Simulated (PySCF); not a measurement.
Gas-phase reaction: 2 HCl + 3 Si(CH3)4 ⇌ (CH3)2SiCl2 + 2 (CH3)2SiH2 + 2 C3H8

Computed with PySCF and rigid-rotor harmonic-oscillator thermochemistry at 1 bar. † marks an energy on the PBE0/def2-TZVP geometry and frequencies. MP2 and CCSD(T) freeze the core. All species are closed-shell singlets. MP2 isn't extrapolated to the basis-set limit. CCSD(T) isn't extrapolated to the basis-set limit.

```json
[
 {"level": "BLYP/def2-TZVP†", "ΔH°(298 K), kJ": "(withheld)"},
 {"level": "CCSD(T)/def2-SVP†", "ΔH°(298 K), kJ": "-72"},
 {"level": "MP2/def2-SVP†", "ΔH°(298 K), kJ": "-65"},
 {"level": "MP2/def2-TZVPP†", "ΔH°(298 K), kJ": "-22"},
 {"level": "PBE/def2-TZVP†", "ΔH°(298 K), kJ": "-40"},
 {"level": "LDA/def2-TZVP†", "ΔH°(298 K), kJ": "(withheld)"},
 {"level": "ωB97X-V/def2-TZVP†", "ΔH°(298 K), kJ": "(withheld)"}
]
```

Problem. What belongs in the gaps?

Solution. 
- BLYP/def2-TZVP†, ΔH°(298 K), kJ: -55
- LDA/def2-TZVP†, ΔH°(298 K), kJ: -31
- ωB97X-V/def2-TZVP†, ΔH°(298 K), kJ: -40
